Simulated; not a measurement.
# Mg2HN (built on the sites of a database entry of Ba2HN): phonons and vibrational spectra

Aim: the vibrations of Mg2HN (built on the sites of a database entry of Ba2HN), their spectra, and whether the structure is stable.

Main program and level: unnamed code; DFT PBEsol, scalar-relativistic, plane waves, PAW.

Most raw output is cut from this account.

The structure was built from a prototype and need not be the compound's stable phase.

## 1. The starting structure

Symmetry: R-3m, No. 166, trigonal system. The conventional cell has a = 2.909 Å, b = 2.909 Å, c = 14.809 Å, α = 90.00°, β = 90.00°, γ = 120.00°. Nearest to Mg lie 3 N at 2.00 Å and 3 H at 2.17 Å. Nearest to H lie 6 Mg at 2.17 Å. Nearest to N lie 6 Mg at 2.00 Å. Farther neighbours and most contacts between anions are not listed.

## 2. Rough relaxation

A rough relaxation comes first, because large forces or stress need no tight tolerances yet.

input.yaml reads:

```yaml
crystal:
  lattice:
    - [1.45471, 0.83987, 4.93646]
    - [-1.45471, 0.83987, 4.93646]
    - [0.0, -1.67975, 4.93646]
  atoms:
    - { symbol: Mg, position: [0.24004, 0.24004, 0.24004] }
    - { symbol: Mg, position: [0.75996, 0.75996, 0.75996] }
    - { symbol: H, position: [0.0, 0.0, 0.0] }
    - { symbol: "N", position: [0.5, 0.5, 0.5] }
kpoints:
  mp_grid: { grid: [9, 9, 9] }
hamiltonian:
  xc: pbesol
scf:
  occupations: { method: gaussian, width: 0.1 }
output:
  forces: true
  stress: true
  eigenvalues: true
relax:
  adjacent_minimum: "off"
  f_tol: 0.05
  max_steps: 80
  cell: { stress_tol: 0.5 }
```

The run is started by

```bash
dft run input.yaml --threads 4 --pin off --max-ram 7168MiB --backend cpu --events-out ev --progress --plain --runs-dir out
```

It took 12 s on 4 threads of Arm Neoverse N1, shared host; peak memory 0.36 GiB.

The steps of the relaxation:

```
step  energy less that of the first step (eV)  largest force component (eV/Å)  pressure (GPa)  volume (Å³)
   1                                   0.0000                          0.4722           24.39        36.19
   2                                  -0.5401                          0.4506           11.12        40.16
   3                                  -0.6391                          0.4682            4.20        42.29
   4                                  -0.6578                          0.1709            0.88        43.34
   5                                  -0.6593                          0.0160            0.00        43.54
  6*                                  -0.6927                          0.0138            0.92        43.54
   7                                  -0.6934                          0.0040            0.10        44.01
  8*                                  -0.6941                          0.0041            0.10        44.01
```

Relaxation steps marked * repeat the geometry before them on a plane-wave basis chosen anew for their cell, so energy and pressure can jump there.

The run keeps the 12 symmetry operations that it works with, so distortions that break them were not tested.

```csv
"conventional cell, symmetrised",before,after,change
a (Å),2.909,3.168,+8.9 %
b (Å),2.909,3.168,+8.9 %
c (Å),14.809,15.185,+2.5 %
volume (Å³/atom),9.05,11.00,+21.6 %
```

The atoms that moved most (Å, as changes of fractional coordinates times the final cell):

```
atom     dx     dy      dz  length
 Mg2  0.000  0.000   0.087   0.087
 Mg1  0.000  0.000  -0.087   0.087
```

Final coordinates:

```xyz
4
Lattice="1.5842 0.9147 5.0617 -1.5842 0.9147 5.0617 0.0000 -1.8293 5.0616" Properties=species:S:1:pos:R:3 pbc="T T T"
Mg    0.0000    0.0000    3.5578
Mg    0.0000    0.0000   11.6272
H     0.0000    0.0000    0.0000
N     0.0000    0.0000    7.5925
```

This step gave:

```yaml
pressure: 0.09746 GPa
gap_on_the_k_mesh: 1.165 eV
volume_per_atom: 11.00 Å³
direct_gap_on_mesh: 2.002 eV
```

In this step the volume went from 9.05 to 11.00 Å³/atom.

## 3. Bringing the structure to rest

Harmonic phonons are second derivatives at a point where the forces vanish, and they are wanted at zero stress, so atoms and cell are relaxed first.

input.yaml reads:

```yaml
crystal:
  lattice:
    - [1.5842479519, 0.9146642726, 5.0616501969]
    - [-1.5842479519, 0.9146642726, 5.0616501969]
    - [0.0, -1.829333672, 5.0616492704]
  atoms:
    - { symbol: Mg, position: [0.2342948492, 0.2342948492, 0.2342948492] }
    - { symbol: Mg, position: [0.7657051508, 0.7657051508, 0.7657051508] }
    - { symbol: H, position: [0.0, 0.0, 0.0] }
    - { symbol: "N", position: [0.5, 0.5, 0.5] }
kpoints:
  mp_grid: { grid: [9, 9, 9] }
hamiltonian:
  xc: pbesol
scf:
  occupations: { method: gaussian, width: 0.02 }
output:
  forces: true
  stress: true
  eigenvalues: true
  write_density: true
  write_potential: true
  elf: true
  volumetric_format: npy
relax:
  adjacent_minimum: "off"
  f_tol: 0.005
  max_steps: 80
  cell: { stress_tol: 0.05 }
```

The job ended after 7 s (4 threads; peak memory 0.37 GiB; 25 s of CPU time).

The steps of the relaxation:

```csv
step,energy less that of the first step (eV),largest force component (eV/Å),pressure (GPa),volume (Å³)
1,0.0000,0.0041,0.10,44.01
2,0.0000,0.0069,0.05,44.00
3,0.0000,0.0035,0.03,44.02
4*,0.0000,0.0036,0.03,44.02
```

Relaxation steps marked * repeat the geometry before them on a plane-wave basis chosen anew for their cell, so energy and pressure can jump there.

Forces are held to the 12 operations that the run works with; a distortion that breaks them can't arise in this run.

```
conventional cell, symmetrised  before   after  change
                         a (Å)   3.168   3.170  +0.1 %
                         b (Å)   3.168   3.170  +0.1 %
                         c (Å)  15.185  15.171  -0.1 %
              volume (Å³/atom)   11.00   11.00  +0.0 %
```

The relaxed structure:

```
Mg H N
1.0
     1.58514    0.91518    5.05696
    -1.58514    0.91518    5.05696
     0.00000   -1.83036    5.05696
Mg H N
2 1 1
Direct
  0.23432 0.23432 0.23432
  0.76568 0.76568 0.76568
  0.00000 0.00000 0.00000
  0.50000 0.50000 0.50000
```

This step gave:

* pressure: 0.02620 GPa
* gap on the k-mesh: 1.167 eV

Valence density in the ac plane of the conventional cell at fractional y = 0.000, with atoms of Mg and H and N within 0.2 Å of it. It is the smooth field of the valence electrons, not physical close to the nuclei.

Values in e/Å³, 24 rows by 14 columns, each cell a mean:
```
 1  1  0  0  0  0  0  0  0  0  0  0  0  1
 0  0  0  0  0  0  0  0  0  0  0  0  0  0
 0  0  0  0  0  0  0  0  0  0  0  0  0  0
 0  0  0  0  0  0  0  1  0  0  0  0  0  0
 3  2  1  0  0  0  0  0  0  0  0  0  1  3
23 15  4  1  0  0  0  0  0  0  0  1  7 18
 3  2  1  0  0  0  0  0  0  0  0  0  1  2
 0  0  0  0  0  0  0  0  0  0  0  0  0  0
 0  0  0  0  0  0  0  0  0  0  0  0  0  0
 0  0  0  0  0  0  0  0  0  0  0  0  0  0
 1  1  0  0  0  0  0  0  0  0  0  0  1  1
 3  3  2  1  0  0  0  0  0  0  1  1  2  3
 3  2  1  1  0  0  0  0  0  0  0  1  2  2
 0  0  0  0  0  0  0  0  0  0  0  0  0  0
 0  0  0  0  0  0  0  0  0  0  0  0  0  0
 0  0  0  0  0  0  0  0  0  0  0  0  0  0
 0  0  0  0  0  0  0  0  0  0  0  0  0  0
 9  5  1  0  0  0  0  0  0  0  0  0  3  6
21 13  4  1  0  0  0  0  0  0  0  1  6 16
 1  1  0  0  0  0  0  0  0  0  0  0  0  1
 0  0  0  0  0  0  0  0  0  0  0  0  0  0
 0  0  0  0  0  0  0  0  0  0  0  0  0  0
 0  0  0  0  0  0  0  0  0  0  0  0  0  0
 1  1  0  0  0  0  0  0  0  0  0  0  0  1
```
Columns run along a (3.2 Å), rows up along c (15.2 Å), edges of the conventional cell, whose origin can differ from the input's. Atoms in or near the plane, at fractional coordinates: Mg at (0.00, 0.23), Mg at (0.00, 0.77), H at (0.00, 0.00), N at (0.00, 0.50).

ELF in the ac plane of the conventional cell at fractional y = 0.000, with atoms of Mg and H and N within 0.2 Å of it. It is the smooth field of the valence electrons, not physical close to the nuclei.

Ten even steps from '0' (0.36 × 1e-1) to '9' (9.94 × 1e-1), each cell a mean:
```
99975210136899
44321000001234
00111111111110
00135666654210
21113567652111
23310233310133
22100122210012
00023566653100
00113455542100
32210000001123
77653000013567
35786411257874
56776310146776
66542000002466
21111111111111
00123566653100
00012455542100
22200111100122
23211344420133
11124677753101
00134555544210
11111000011110
66531000012356
99986310147999
```
Columns run along a (3.2 Å), rows up along c (15.2 Å), edges of the conventional cell, whose origin can differ from the input's. Atoms in or near the plane, at fractional coordinates: Mg at (0.00, 0.23), Mg at (0.00, 0.77), H at (0.00, 0.00), N at (0.00, 0.50).

Electrostatic potential energy in the ac plane of the conventional cell at fractional y = 0.000, with atoms of Mg and H and N within 0.2 Å of it. With pseudopotentials it is smooth inside the atoms' cores, unlike the true potential.

Values in eV, 24 rows by 14 columns, each cell a mean:
```
-11  -3   6   8   8   8   7   7   7   8   8   8   4  -5
  9   9   8   7   6   4   3   3   3   5   6   8   8   9
  9   9   8   7   6   4   3   2   3   5   6   8   8   9
  7   7   8   8   8   7   7   7   7   8   8   8   7   7
-23 -19  -8   1   6   8   9   9   9   7   5  -1 -12 -20
-49 -49 -35 -11   1   6   8   9   8   5  -1 -17 -43 -49
-24 -20  -9  -1   4   7   8   9   8   6   3  -3 -13 -21
  5   5   6   7   8   9   9   9   9   8   8   7   6   5
  9   9   9   9   8   8   7   7   7   8   8   9   9   9
  9   9   9   8   6   4   3   2   3   5   6   8   9   9
  3   4   7   8   6   4   2   1   2   4   7   8   7   4
-44 -40 -19   1   7   7   6   6   7   8   7  -4 -27 -41
-34 -28 -10   4   7   6   5   5   6   7   7   1 -17 -30
  8   8   9   8   6   3   1   1   2   4   6   8   9   8
  9   9   9   8   7   5   4   4   4   6   7   8   9   9
  8   8   9   9   8   8   8   8   8   8   8   9   9   8
  2   3   4   6   7   8   9   9   9   8   7   5   4   2
-36 -32 -18  -4   3   6   8   9   8   5   1  -7 -24 -34
-48 -47 -32  -9   2   7   9   9   8   5   0 -15 -40 -48
-10  -7   0   4   7   8   9   9   8   8   6   3  -2  -8
  8   8   8   8   8   7   6   5   6   7   8   8   8   8
  9   9   8   7   5   3   2   1   2   4   6   7   8   9
  8   8   8   8   6   5   4   4   4   6   7   8   8   8
-25 -12   4   8   8   8   8   8   8   8   8   7   0 -16
```
Columns run along a (3.2 Å; values clipped at the 3rd and 97th percentile), rows up along c (15.2 Å), edges of the conventional cell, whose origin can differ from the input's. Atoms in or near the plane, at fractional coordinates: Mg at (0.00, 0.23), Mg at (0.00, 0.77), H at (0.00, 0.00), N at (0.00, 0.50).

In this step the volume went from 11.00 to 11.00 Å³/atom.

## 4. Relaxing to small forces for the phonons

Phonons need a cell at rest on their own settings, so the relaxation is repeated with tight tolerances on forces and stress, using the mesh and the filling of the phonon run that follows.

input.yaml reads:

```yaml
crystal:
  lattice:
    - [1.5851395433, 0.9151790346, 5.0569574936]
    - [-1.5851395433, 0.9151790346, 5.0569574936]
    - [0.0, -1.8303631914, 5.0569565666]
  atoms:
    - { symbol: Mg, position: [0.2343240968, 0.2343240968, 0.2343240968] }
    - { symbol: Mg, position: [0.7656759032, 0.7656759032, 0.7656759032] }
    - { symbol: H, position: [0.0, 0.0, 0.0] }
    - { symbol: "N", position: [0.5, 0.5, 0.5] }
kpoints:
  mp_grid: { grid: [9, 9, 9] }
hamiltonian:
  xc: pbesol
scf:
  occupations: { method: fixed }
output:
  forces: true
  stress: true
  eigenvalues: true
relax:
  adjacent_minimum: "off"
  f_tol: 0.001
  max_steps: 60
  cell: { stress_tol: 0.01 }
```

Run time: 5.8 s. Hardware: 4 threads; peak memory 0.36 GiB; 21 s of CPU time.

Little changed from the start: no atom moved by 0.005 Å and no cell edge by 0.1 %.

This step gave:

```
pressure           : -0.001889 GPa
gap on the k-mesh  : 1.166 eV
volume per atom    : 11.01 Å³
direct gap on mesh : 2.001 eV
```

The largest force component left is 0.23 meV/Å and the pressure is -0.002 GPa, within the tolerances set. The cell now holds 11.01 Å³/atom.

## 5. Modes at Γ

The zone centre comes first: it holds the modes that light can see, as far as symmetry allows. The response to a homogeneous field gives the Born charges and the dielectric tensor, and its change with displacement the Raman tensors.

input.yaml reads:

```yaml
crystal:
  lattice:
    - [1.5852170956, 0.9152238092, 5.0577676602]
    - [-1.5852170956, 0.9152238092, 5.0577676602]
    - [0.0, -1.8304527415, 5.0577667331]
  atoms:
    - { symbol: Mg, position: [0.2343292218, 0.2343292218, 0.2343292218] }
    - { symbol: Mg, position: [0.7656707782, 0.7656707782, 0.7656707782] }
    - { symbol: H, position: [0.0, 0.0, 0.0] }
    - { symbol: "N", position: [0.5, 0.5, 0.5] }
kpoints:
  mp_grid: { grid: [9, 9, 9] }
hamiltonian:
  xc: pbesol
scf:
  occupations: { method: fixed }
output:
  eigenvalues: true
phonons:
  method: dfpt
  dielectric: true
  rigid_motions: translations
  raman: true
```

Elapsed: 6.6 min, on 4 threads; peak memory 1.7 GiB.

Numbers from this step:

```
sum-rule residual before enforcement                    : 3.69e-4 eV/Å²
miss of the charge sum rule                             : 0.001489 e
estimated error of the dielectric tensor                : 0.01851
estimated error of the Born charges                     : 0.01135 e
point group                                             : -3m
highest optical mode at the zone centre (no LO-TO term) : 814 cm⁻¹
lowest optical zone-centre mode                         : 290.8 cm⁻¹
mean high-frequency dielectric constant                 : 5.791
largest Born charge (third of the trace)                : -2.658 e
mean static dielectric constant                         : 22.97
top of the zone-centre spectrum with the field          : 918.2 cm⁻¹
```

Without the LO-TO term. Patterns of degenerate modes are one choice out of their space. The modes at Γ (shares of kinetic energy by element, %):

```
mode  frequency (cm⁻¹)  symmetry  Mg %  H %  N %
   1               0.0  acoustic    76    2   22
   2               0.0  acoustic    76    2   22
   3               0.0  acoustic    76    2   22
   4             290.8        Eg   100    0    0
   5             290.8        Eg   100    0    0
   6             325.9        Eu     4   94    1
   7             325.9        Eu     4   94    1
   8             415.4       A2u    23   12   65
   9             448.9       A1g   100    0    0
  10             527.6        Eu    19    4   76
  11             527.6        Eu    19    4   76
  12             814.0       A2u     0   87   13
```

Displacements in mode 4 (290.8 cm⁻¹), the largest set to 1:
```
Mg1  0.10  1.00  0.00
Mg2 -0.10 -1.00  0.00
H3   0.00  0.00  0.00
N4   0.00  0.00  0.00
```

Displacements in mode 6 (325.9 cm⁻¹), the largest set to 1:
```
Mg1  0.00 -0.03  0.00
Mg2  0.00 -0.03  0.00
H3   0.00  1.00  0.00
N4   0.00  0.03  0.00
```

Optical modes at the zone centre, without and with the macroscopic field of the longitudinal modes; each column is sorted by frequency, so a row need not hold one and the same mode. Modes with and without the field, by row:

| rank among optical modes | no field (cm⁻¹) | q along (1, 0, 0) (cm⁻¹) | q along (0, 0, 1) (cm⁻¹) |
| --- | --- | --- | --- |
| 1 | 290.8 | 290.8 | 290.8 |
| 2 | 290.8 | 290.8 | 290.8 |
| 3 | 325.9 | 325.9 | 325.9 |
| 4 | 325.9 | 415.4 | 325.9 |
| 5 | 415.4 | 448.9 | 448.9 |
| 6 | 448.9 | 483.4 | 527.6 |
| 7 | 527.6 | 527.6 | 527.6 |
| 8 | 527.6 | 777.1 | 595.4 |
| 9 | 814 | 814 | 918.2 |

Born charge (rows field, columns displacement) (e), principal values of the symmetric part by kind of site:

```
atom  atoms with these values    low  middle   high   mean
 Mg1                        2   1.86    1.94   1.94   1.92
  H3                        1  -1.18   -1.18  -1.17  -1.17
  N4                        1  -2.71   -2.71  -2.55  -2.66
```

In full for H3:

```
-1.18  0.00  0.00
 0.00 -1.18  0.00
 0.00  0.00 -1.17
```

High-frequency dielectric tensor:

```
5.45 0.00 0.00
0.00 5.45 0.00
0.00 0.00 6.48
```

Static dielectric tensor (ions relaxed, fixed cell):

```
25.99  0.00  0.00
 0.00 25.99  0.00
 0.00  0.00 16.94
```

Transverse modes. Infrared lines, with heights relative to the strongest:

```csv
position (cm⁻¹),label,relative intensity
291,Eg,0.0
326,Eu,100
415,A2u,40
449,A1g,0.0
528,Eu,23
814,A2u,18
```

Activity x (w_L - w)^4 (n + 1)/w, 532 nm, 300 K; the tensors are static ones, while 532 nm light lies above the computed direct gap, where resonance would change the heights; modes without the macroscopic field alone. Raman lines, with heights relative to the strongest:

| position (cm⁻¹) | label | relative intensity |
| --- | --- | --- |
| 291 | Eg | 6.2 |
| 326 | Eu | 0.0 |
| 415 | A2u | 0.0 |
| 449 | A1g | 100 |
| 528 | Eu | 0.0 |
| 814 | A2u | 0.0 |

Before it was imposed, the acoustic sum rule was missed by 3.7e-4 eV/Å² and the charge sum rule by 0.0015 e. Small misses are needed for a sound result but don't prove that mesh and cutoff are converged. The lowest optical mode is real, 291 cm⁻¹.

[end of part 1 of 2]

[Logs are printed without paths, hosts, clocks, repeated set-up lines and the standing remarks that a program may print on its own settings, such as how far it seeks lower states.]

[Hosts, paths, dates, database ids (printed as entryN), source tags and the programs' standing remarks are cut or masked in the printed files.]
